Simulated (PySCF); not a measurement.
Gas-phase reaction: C₃H₇ (i-propyl) → C₂H₆ + CH

Energies from PySCF (xtb for GFN2), thermal terms from the rigid-rotor harmonic-oscillator model, ideal gas at 1 bar. The comparison is the NASA 1993 polynomial table, which mixes measured and estimated data. Open shells (unrestricted): C₃H₇ (i-propyl) (multiplicity 2), CH (multiplicity 2); the rest are closed-shell singlets. GFN2 has no spin-polarisation term. Spin-orbit splitting is ignored; it lowers the true energy and changes the entropy of CH. The table's entry may be an old estimate for C₃H₇ (i-propyl), CH (not checked at source). Warning, spin contamination: CH (PBE/def2-SVP).

GFN2-xTB gives ΔH°(298 K) = 488.4 kJ.

Q: What does PBE/def2-SVP give, and where does the table lie?

A: PBE/def2-SVP: 475.7 kJ. Table: 420.2 kJ.
